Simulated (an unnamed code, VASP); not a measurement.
# Zr2WCSe2O2 (2H-WSe2 under Zr2CO2 MXene, AC) in two plane-wave programs, part 2 of 2

Wanted: the spread between two codes on one cell, functional and k mesh. The structure shown is the start of the unnamed-code relaxation below; VASP solves that cell, so the two are compared at the walk's first step.

VASP 6.6.1 and the unnamed code.

So far: The structure; the unnamed code: relaxation, PBE with D4.

### 3. VASP: single point, PBE with D4, start cell

Level of this step: PBE with D4, no spin polarisation; plane waves and PAW (Se, W, O, Zr_sv, C) (VASP).

The same cell, functional, mesh and smearing now go to VASP, with its own data sets.

Lines of VASP's logs that name or quote its potential files are left out.

File INCAR:

```
SYSTEM = Zr2WCSe2O2
PREC = Accurate
ENCUT = 520
EDIFF = 1E-06
NELM = 120
ISMEAR = -1
SIGMA = 0.05
LREAL = .FALSE.
ALGO = Normal
GGA = PE
IVDW = 13
NBANDS = 37
LASPH = .TRUE.
LORBIT = 11
LWAVE = .FALSE.
LCHARG = .FALSE.
ISIF = 2
LDIPOL = .TRUE.
IDIPOL = 3
DIPOL = 0.5 0.5 0.512
LVHAR = .TRUE.
GGA_COMPAT = .FALSE.
EFERMI = MIDGAP
NELMDL = -8
KPAR = 2
```

File POSCAR:

```
Zr2WCSe2O2
1.0
    3.3045000000      0.0000000000      0.0000000000
   -1.6522500000      2.8617810000      0.0000000000
    0.0000000000      0.0000000000     54.3932950000
Se W O Zr C
2 1 2 2 1
Direct
    0.3333333333      0.6666666667      0.3925116138
    0.3333333333      0.6666666667      0.4612764864
    0.0000000000      0.0000000000      0.4268940501
    0.0000000000      0.0000000000      0.5164303431
    0.3333333333      0.6666666667      0.6074883862
    0.3333333333      0.6666666667      0.5381006979
    0.0000000000      0.0000000000      0.5858180314
    0.6666666667      0.3333333333      0.5619593555
```

File KPOINTS:

```
Automatic mesh
0
Gamma
12 12 1
0 0 0
```

Potentials, in the order of the species: Se, W, O, Zr_sv and C (PBE family, release 64).

Launch:

```
$ mpirun -np 2 vasp_std
```

Numbers of over 12 decimals in the logs are rounded to 6 here.

Output:

```text
[banner, memory and clock lines left out]
running    2 mpi-ranks, on    1 nodes
 distrk:  each k-point on    1 cores,    2 groups
 distr:  one band on    1 cores,    1 groups

 POSCAR found type information on POSCAR SeW O ZrC
 POSCAR found :  5 types and       8 ions
 LDA part: xc-table for (Slater+PW92), standard interpolation
|                                                                             |
|           W    W    AA    RRRRR   N    N  II  N    N   GGGG   !!!           |
|           W    W   A  A   R    R  NN   N  II  NN   N  G    G  !!!           |
|           W    W  A    A  R    R  N N  N  II  N N  N  G       !!!           |
|           W WW W  AAAAAA  RRRRR   N  N N  II  N  N N  G  GGG   !            |
|           WW  WW  A    A  R   R   N   NN  II  N   NN  G    G                |
|           W    W  A    A  R    R  N    N  II  N    N   GGGG   !!!           |
|                                                                             |
|     One of the lattice vectors is very long (>50 A), but AMIN is rather     |
|     large. This can spoil convergence since charge sloshing might occur     |
|     along the long lattice vector. If problems with convergence are         |
|     observed, try to decrease AMIN to a smaller value (e.g. 0.01).          |
|     Note: This warning only applies if the self-consistency cycle is        |
|     used.                                                                   |
|                                                                             |

 POSCAR, INCAR and KPOINTS ok, starting setup
 FFT: planning ... GRIDC
 FFT: planning ... GRID_SOFT
 FFT: planning ... GRID
 WAVECAR not read
 entering main loop
       N       E                     dE             d eps       ncg     rms          rms(c)
DAV:   1     0.564205176453E+03    0.56421E+03   -0.24406E+04  1670   0.122E+03
DAV:   2     0.558994966893E+00   -0.56365E+03   -0.55432E+03  2023   0.309E+02
DAV:   3    -0.757288788176E+02   -0.76288E+02   -0.75522E+02  1979   0.112E+02
DAV:   4    -0.799962040539E+02   -0.42673E+01   -0.42491E+01  2228   0.259E+01
DAV:   5    -0.802019261604E+02   -0.20572E+00   -0.20564E+00  2260   0.402E+00
DAV:   6    -0.802055147138E+02   -0.35886E-02   -0.35877E-02  2106   0.658E-01
DAV:   7    -0.802056473131E+02   -0.13260E-03   -0.13259E-03  2212   0.110E-01
DAV:   8    -0.802056509970E+02   -0.36839E-05   -0.36837E-05  2143   0.197E-02    0.360E+01
DAV:   9    -0.194744659302E+03   -0.11454E+03   -0.71458E+02  2260   0.642E+01    0.530E+01
DAV:  10    -0.255649386930E+03   -0.60905E+02   -0.43983E+03  2583   0.865E+01    0.521E+01
DAV:  11    -0.545783518097E+02    0.20107E+03   -0.96483E+02  2084   0.979E+01    0.335E+01
DAV:  12    -0.687817010984E+02   -0.14203E+02   -0.21065E+02  1876   0.400E+01    0.129E+01
DAV:  13    -0.711264070462E+02   -0.23447E+01   -0.46067E+01  1834   0.217E+01    0.110E+01
DAV:  14    -0.682206961387E+02    0.29057E+01   -0.53828E+01  2159   0.120E+01    0.741E+00
[...]
DAV:  34    -0.675832126413E+02   -0.24832E-04   -0.30658E-06  1437   0.834E-03    0.338E-03
DAV:  35    -0.675832268941E+02   -0.14253E-04   -0.12589E-06  1092   0.472E-03    0.249E-03
DAV:  36    -0.675832394327E+02   -0.12539E-04   -0.99256E-07  1213   0.506E-03    0.410E-03
DAV:  37    -0.675832423606E+02   -0.29279E-05   -0.25539E-07   896   0.220E-03    0.337E-03
DAV:  38    -0.675832442989E+02   -0.19383E-05   -0.98294E-08   938   0.191E-03    0.266E-03
DAV:  39    -0.675832459999E+02   -0.17010E-05   -0.94130E-08   853   0.139E-03    0.133E-03
DAV:  40    -0.675832473526E+02   -0.13527E-05   -0.45214E-08   843   0.976E-04    0.564E-04
DAV:  41    -0.675832478452E+02   -0.49261E-06   -0.20563E-08   838   0.585E-04
   1 F= -.69643360E+02 E0= -.69638122E+02  d E =-.104746E-01
```

Parts of OUTCAR (step 3):

```text
ion  position               nearest neighbor table
   1  0.333  0.667  0.393-   3 2.67   3 2.67   3 2.67
   2  0.333  0.667  0.461-   3 2.67   3 2.67   3 2.67
   3  0.000  0.000  0.427-   2 2.67   1 2.67   2 2.67   1 2.67   2 2.67   1 2.67
   4  0.000  0.000  0.516-   6 2.24   6 2.24   6 2.24
   5  0.333  0.667  0.607-   7 2.24   7 2.24   7 2.24
   6  0.333  0.667  0.538-   4 2.24   4 2.24   4 2.24   8 2.31   8 2.31   8 2.31   7 3.22   7 3.22
                             7 3.22
   7  0.000  0.000  0.586-   5 2.24   5 2.24   5 2.24   8 2.31   8 2.31   8 2.31   6 3.22   6 3.22
                             6 3.22
   8  0.667  0.333  0.562-   6 2.31   6 2.31   6 2.31   7 2.31   7 2.31   7 2.31

  LATTYP: Found a hexagonal cell.
 ALAT       =     3.3045000000
 C/A-ratio  =    16.4603707066

 Subroutine GETGRP returns: Found  6 space group operations
 (whereof  6 operations were pure point group operations)

The static configuration has the point symmetry C_3v.

 Found     19 irreducible k-points:

   k-points           NKPTS =     19   k-points in BZ     NKDIM =     19   number of bands    NBANDS=     37

   dimension x,y,z NGX =    28 NGY =   28 NGZ =  420
   dimension x,y,z NGXF=    56 NGYF=   56 NGZF=  840

   ENCUT  =  520.0 eV  38.22 Ry    6.18 a.u.   6.14  6.14101.14*2*pi/ulx,y,z

   NELECT =      58.0000    total number of electrons

 k-points in reciprocal lattice and weights: Automatic mesh
   0.00000000  0.00000000  0.00000000       0.007
   0.08333333  0.00000000  0.00000000       0.042
   0.16666667 -0.00000000  0.00000000       0.042
   0.25000000  0.00000000  0.00000000       0.042
   0.33333333  0.00000000  0.00000000       0.042
   0.41666667  0.00000000  0.00000000       0.042
   0.50000000  0.00000000  0.00000000       0.021
   0.08333333  0.08333333  0.00000000       0.042
   0.16666667  0.08333333  0.00000000       0.083
[...]
0.33333333  0.25000000  0.00000000       0.083
   0.33333333  0.33333333  0.00000000       0.014

 dipolmoment           0.000000      0.000000      0.103472 electrons x Angstroem

 average (electrostatic) potential at core
       1 -61.2041       2 -61.1582       3 -49.0209       4 -77.8686       5 -77.6879
       6 -86.7852       7 -86.6929       8 -56.5854

 E-fermi :  -3.0367

 k-point     1 :       0.0000    0.0000    0.0000
  band No.  band energies     occupation
    ...
     25      -3.8156      2.00000
     26      -3.8156      2.00000
     27      -3.6496      1.99999
     28      -3.4805      1.99972
     29      -3.4805      1.99972
     30      -1.7207      0.00000
     31      -1.7207      0.00000
     32      -1.1756      0.00000
     33      -0.2890      0.00000
     34      -0.2890      0.00000
    ...

 k-point     2 :       0.0833    0.0000    0.0000
  band No.  band energies     occupation
    ...
     25      -4.1565      2.00000
     26      -4.0128      2.00000
     27      -3.6926      2.00000
     28      -3.6481      1.99999
     29      -3.5907      1.99997
     30      -1.7763      0.00000
     31      -1.4803      0.00000
     32      -1.0693      0.00000
     33      -0.7384      0.00000
     34      -0.4046      0.00000
    ...

 k-point     3 :       0.1667   -0.0000    0.0000
  band No.  band energies     occupation
    ...
     25      -4.1606      2.00000
     26      -4.1040      2.00000
     27      -4.0940      2.00000
     28      -4.0356      2.00000
     29      -3.7396      2.00000
     30      -2.1357      0.00000
     31      -1.3699      0.00000
     32      -0.9776      0.00000
     33      -0.7040      0.00000
     34      -0.6448      0.00000
    ...

  DFT-D4 for vdW energy calculation

  Edisp (eV):   -2.06011

  Total      -7.35275    -7.35275   -12.42933     0.00000     0.00000    -0.00000
  in kB     -22.90196   -22.90196   -38.71425     0.00000     0.00000    -0.00000
  external pressure =      -28.17 kB  Pullay stress =        0.00 kB

  energy-cutoff  :      520.00
  volume of cell :      514.38
      direct lattice vectors                 reciprocal lattice vectors
     3.304500000  0.000000000  0.000000000     0.302617643  0.174716374  0.000000000
    -1.652250000  2.861781000  0.000000000     0.000000000  0.349432748  0.000000000
     0.000000000  0.000000000 54.393295000     0.000000000  0.000000000  0.018384619

 POSITION                                       TOTAL-FORCE (eV/Angst)
 -----------------------------------------------------------------------------------
     -0.00000      1.90785     21.35000        -0.000000      0.000000      2.645865
     -0.00000      1.90785     25.09035         0.000000      0.000000     -2.584706
      0.00000      0.00000     23.22017         0.000000      0.000000      0.018919
      0.00000      0.00000     28.09035         0.000000      0.000000      2.563442
     -0.00000      1.90785     33.04329        -0.000000      0.000000     -3.024374
     -0.00000      1.90785     29.26907        -0.000000     -0.000000     -4.284634
      0.00000      0.00000     31.86457         0.000000     -0.000000      4.861854
      1.65225      0.95393     30.56682         0.000000      0.000000     -0.196365
 -----------------------------------------------------------------------------------
    total drift:                                0.000000     -0.000000     -0.000313

  FREE ENERGIE OF THE ION-ELECTRON SYSTEM (eV)
  ---------------------------------------------------
  free  energy   TOTEN  =       -69.6433596288 eV

  energy  without entropy=      -69.6328850085  energy(sigma->0) =      -69.63812232

 vacuum level on the upper side and lower side of the slab         3.953         1.973

 total charge
# of ion       s       p       d       tot
------------------------------------------
    1        1.480   2.263   0.048   3.791
    2        1.488   2.239   0.050   3.777
    3        0.485   0.504   3.916   4.905
    4        1.571   3.375   0.000   4.946
    5        1.574   3.359   0.000   4.933
    6        2.176   6.049   1.479   9.704
    7        2.175   6.049   1.475   9.700
    8        0.881   1.555   0.000   2.436
--------------------------------------------------
tot         11.830  25.393   6.969  44.191

[... 3 further parts left out ...]
```

This run has no spin polarisation, so a moment on W, if there is one, isn't seen. The data set W keeps the semicore shell frozen, which is cheaper and a little less accurate.

### 4. Differences

Known differences besides the potentials themselves: the unnamed code cuts the interaction across the vacuum, VASP repeats the sheet with a dipole correction (LDIPOL); the data sets hold 86 valence electrons in the unnamed code (on its default PAW (the set named soft_2) files) and 58 in VASP; the cutoff is 420 eV in the unnamed code and 520 eV in VASP. Total energies have different zeros and are not compared.

Forces (eV/Å; atoms numbered as in POSCAR):

```
atom       unnamed x, y, z          VASP x, y, z
 Se1   0.000, 0.000, 2.576   0.000, 0.000, 2.646
 Se2  0.000, 0.000, -2.513  0.000, 0.000, -2.585
  W3   0.000, 0.000, 0.021   0.000, 0.000, 0.019
  O4   0.000, 0.000, 2.567   0.000, 0.000, 2.563
  O5  0.000, 0.000, -3.028  0.000, 0.000, -3.024
 Zr6  0.000, 0.000, -4.290  0.000, 0.000, -4.285
 Zr7   0.000, 0.000, 4.862   0.000, 0.000, 4.862
  C8  0.000, 0.000, -0.196  0.000, 0.000, -0.196
```

The forces differ by 21 meV/Å r.m.s., which is 1.2 % of the r.m.s. force of 1.725 eV/Å (both taken over all components). Where the cell holds vacuum, a pressure given here is an average over it and none of the material.

### 5. Outcome

| Quantity | Value |
| --- | --- |
| r.m.s. force difference (single point, PBE with D4, start cell) | 1.2 % of the r.m.s. force |

In words: The r.m.s. force difference is 1.2 % of the r.m.s. force (single point, PBE with D4, start cell), within the 3 % picked in this series as the mark of a large difference. The data sets hold unlike numbers of valence electrons (86 in the unnamed code and 58 in VASP), so part of the differences may come from the potentials. Such differences can come from data sets, numerical settings and the points named under the comparisons, not from the functional's error against experiment.

[Lines on the potential files, build, host, timing and source positions are cut from VASP's logs without a mark.]

[Logs are printed without paths, hosts, clocks, repeated set-up lines and the standing remarks that a program may print on its own settings, such as how far it seeks lower states.]

[Hosts, paths, dates, database ids (printed as entryN), source tags and the programs' standing remarks are cut or masked in the printed files.]

[VASP runs that did not converge can be left out without a line of their own.]
